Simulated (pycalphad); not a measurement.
Source of the numbers: pycalphad with the COST 507 light-alloy database (1999); pressure 1 atm. These are 1990s assessments: newer ones move some temperatures and phases. Diffusion is slow at the low end, where real alloys seldom reach equilibrium.

### Question
How does the equilibrium phase assembly of Mg-11.8Cu-2.679Al (wt.%) change on cooling from 1050 K to 350 K?

### Answer
```
T (K)              phases above                 phases below
-----  ------------------------  ---------------------------
869.7                    liquid                 hcp + liquid
798.5              hcp + liquid     hcp + LAVES_C15 + liquid
781.3  hcp + LAVES_C15 + liquid              hcp + LAVES_C15
356.8           hcp + LAVES_C15  hcp + LAVES_C15 + LAVES_C36
```
Changes were sought between steps of 25 K, so a narrower field can be missed.

Database names, with the compositions (at.%) that they take in these runs: LAVES_C15: Cu 43 Mg 33 Al 22; LAVES_C36: Cu 38 Mg 33 Al 29.
